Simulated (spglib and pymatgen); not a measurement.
Dy₂GaNi₂ in Immm

```cif
data_Dy4Ga2Ni4
_chemical_formula_sum 'Dy4 Ga2 Ni4'
_space_group_name_H-M_alt 'Immm'
_space_group_IT_number 71
_space_group_name_Hall '-I 2 2'
_cell_length_a 4.16611
_cell_length_b 5.30154
_cell_length_c 8.17606
_cell_angle_alpha 90.000
_cell_angle_beta 90.000
_cell_angle_gamma 90.000
loop_
_atom_site_label
_atom_site_type_symbol
_atom_site_symmetry_multiplicity
_atom_site_Wyckoff_symbol
_atom_site_fract_x
_atom_site_fract_y
_atom_site_fract_z
_atom_site_occupancy
Dy1 Dy 4 j 0.00000 0.50000 0.20154 1
Ga1 Ga 2 a 0.00000 0.00000 0.00000 1
Ni1 Ni 4 h 0.00000 0.23316 0.50000 1
```

### Question
Do the factor-group analysis of the Γ-point phonons.

### Answer
Point group mmm, 5 atoms in the primitive cell, 15 modes. Γ = 2Ag + B1g + B2g + 2B3g + 3B1u + 3B2u + 3B3u. Acoustic: B1u + B2u + B3u. IR active: 2B1u + 2B2u + 2B3u. Raman active: 2Ag + B1g + B2g + 2B3g. Silent: none. (Labels as in phonopy's character tables, standard setting.)

### Question
Which tensor components does the point group allow?

### Answer
* **Point group**: mmm
* **Centre of inversion**: yes
* **Chiral (Sohncke) group**: no
* **Spontaneous polarisation**: forbidden
* **Dielectric tensor**: 3 independent; non-zero ε11, ε22, ε33
* **Piezoelectric tensor**: all zero
* **Elastic tensor**: 9 independent; non-zero C11, C12, C13, C22, C23, C33, C44, C55, C66

(Cartesian frame: a along x, b in the xy plane; Voigt indices.)

The structure is the DFT-relaxed one (GGA, GGA+U or r2SCAN) of Materials Project entry mp-1206933. By spglib and pymatgen, symprec 0.01 Å.
